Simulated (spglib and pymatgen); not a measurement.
```cif
data_Mn6O18Sc6
_chemical_formula_sum 'Sc6 Mn6 O18'
_space_group_name_H-M_alt 'P63cm'
_space_group_IT_number 185
_space_group_name_Hall 'P 6c -2'
_cell_length_a 5.85747
_cell_length_b 5.85747
_cell_length_c 11.18226
_cell_angle_alpha 90.000
_cell_angle_beta 90.000
_cell_angle_gamma 120.000
loop_
_atom_site_label
_atom_site_type_symbol
_atom_site_symmetry_multiplicity
_atom_site_Wyckoff_symbol
_atom_site_fract_x
_atom_site_fract_y
_atom_site_fract_z
_atom_site_occupancy
Sc1 Sc 2 a 0.00000 0.00000 0.27530 1
Sc2 Sc 4 b 0.33333 0.66667 0.23025 1
Mn1 Mn 6 c 0.33321 0.33321 0.50015 1
O1 O 4 b 0.33333 0.66667 0.02553 1
O2 O 2 a 0.00000 0.00000 0.46936 1
O3 O 6 c 0.36520 0.36520 0.33306 1
O4 O 6 c 0.30249 0.30249 0.66815 1
```

### Question
How many optical modes are there at Γ, of which symmetry, and which show in IR and Raman spectra?

### Answer
Point group 6mm, 30 atoms in the primitive cell, 90 modes. Γ = 10A1 + 5A2 + 5B1 + 10B2 + 15E1 + 15E2. Acoustic: A1 + E1. IR active: 9A1 + 14E1. Raman active: 9A1 + 14E1 + 15E2. Silent: 5A2 + 5B1 + 10B2. (Labels as in phonopy's character tables, standard setting.)

### Question
State what symmetry allows for the dielectric, piezoelectric and elastic tensors.

### Answer
- Point group: 6mm
- Centre of inversion: no
- Chiral (Sohncke) group: no
- Spontaneous polarisation: allowed, components z
- Dielectric tensor: 2 independent; non-zero ε11, ε22, ε33
- Piezoelectric tensor: 3 independent; non-zero d15, d24, d31, d32, d33
- Elastic tensor: 5 independent; non-zero C11, C12, C13, C22, C23, C33, C44, C55, C66

(Cartesian frame: a along x, b in the xy plane; Voigt indices.)

Coordinates from mp-18954 of the Materials Project (computed, not measured). Analysis: spglib and pymatgen, 0.01 Å.
